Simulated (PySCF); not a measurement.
Gas-phase reaction: Ge₂H₆ + 2 GeCl₂ + 6 H = 4 GeH₃Cl

Computed with PySCF and rigid-rotor harmonic-oscillator thermochemistry at 1 bar. † marks an energy on the PBE0/def2-TZVP geometry and frequencies; other levels use their own. 6-31G* has spherical d functions here. Open shells (unrestricted): H (multiplicity 2); the rest are closed-shell singlets. B3LYP is the form with VWN-RPA correlation. Ge: all electrons, no relativistic terms. The harmonic model lacks anharmonicity and excited electronic states, which grow with temperature; levels with a mode under 35 cm⁻¹ are left out. Internal rotation in Ge₂H₆ is treated as a harmonic vibration of one conformer, which makes the entropy rough.

ΔH° and ΔS° at 298 K: B3LYP/6-31G* -1334 kJ, -525 J/K; B3LYP/def2-TZVP† -1351 kJ, -523 J/K; BLYP/def2-TZVP† -1286 kJ, -523 J/K; PBE/def2-SVP -1275 kJ, -525 J/K; PBE/def2-TZVP† -1278 kJ, -523 J/K; PBE0/def2-TZVP -1331 kJ, -523 J/K.

### Question
With the heat capacities included, give log10 K (1 bar) at 500, 600, 800, 1000, 1400 K from B3LYP/6-31G*, B3LYP/def2-TZVP†, BLYP/def2-TZVP†, PBE/def2-SVP, PBE/def2-TZVP†, PBE0/def2-TZVP.

### Answer
```csv
T (K),B3LYP/6-31G*,B3LYP/def2-TZVP†,BLYP/def2-TZVP†,PBE/def2-SVP,PBE/def2-TZVP†,PBE0/def2-TZVP
500,111.5,113.2,106.5,105.3,105.7,111.2
600,87.9,89.4,83.8,82.8,83.1,87.6
800,58.3,59.4,55.2,54.4,54.7,58.1
1000,40.4,41.3,37.9,37.3,37.5,40.3
1400,19.9,20.5,18.1,17.7,17.8,19.8
```
